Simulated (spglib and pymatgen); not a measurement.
The cell below is in an arbitrary setting: basis, origin, orientation and order of atoms are not standard.

```
CELL_PARAMETERS angstrom
      4.33673     7.51144     0.00000
      4.33673     7.51144    -5.79896
     -8.67346     0.00000     0.00000
ATOMIC_POSITIONS crystal
  Fe 0.20652 0.93032 0.78149
  Fe 0.70652 0.43032 0.78149
  Sb 0.56557 0.18032 0.78149
  Sb 0.06557 0.68032 0.39054
  Sb 0.34747 0.18032 0.17244
  Sb 0.45652 0.68032 0.17244
  Sb 0.84747 0.68032 0.78149
  Sb 0.95652 0.18032 0.39054
  Zr 0.45652 0.68032 0.52582
  Zr 0.20085 0.68032 0.78149
  Zr 0.21219 0.18032 0.78149
  Zr 0.70085 0.18032 0.52582
  Zr 0.95652 0.18032 0.03716
  Zr 0.87319 0.93032 0.11482
  Zr 0.53986 0.93032 0.44816
  Zr 0.37319 0.43032 0.11482
  Zr 0.03986 0.43032 0.44816
  Zr 0.71219 0.68032 0.03716
```

Problem. Determine the space group and list the independent atoms.

Solution. Hexagonal, point group 6/mmm, Pearson symbol hP18; the primitive cell holds 18 atoms. Sites, in one of the equivalent choices of origin:

Space group P6₃/mcm (No. 193); a = b = 8.6735 Å, c = 5.7990 Å, α = β = 90.00°, γ = 120.00°

| atom | site | symmetry | x | y | z |
|---|---|---|---|---|---|
| Zr | 6g | m2m | 0.2557 | 0.2557 | 0.2500 |
| Zr | 4d | 3.2 | 0.3333 | 0.6667 | 0.0000 |
| Fe | 2b | -3.m | 0.0000 | 0.0000 | 0.0000 |
| Sb | 6g | m2m | 0.6090 | 0.6090 | 0.2500 |

Coordinates from mp-1189764 of the Materials Project (computed, not measured). (spglib and pymatgen; tolerance 0.01 Å.)
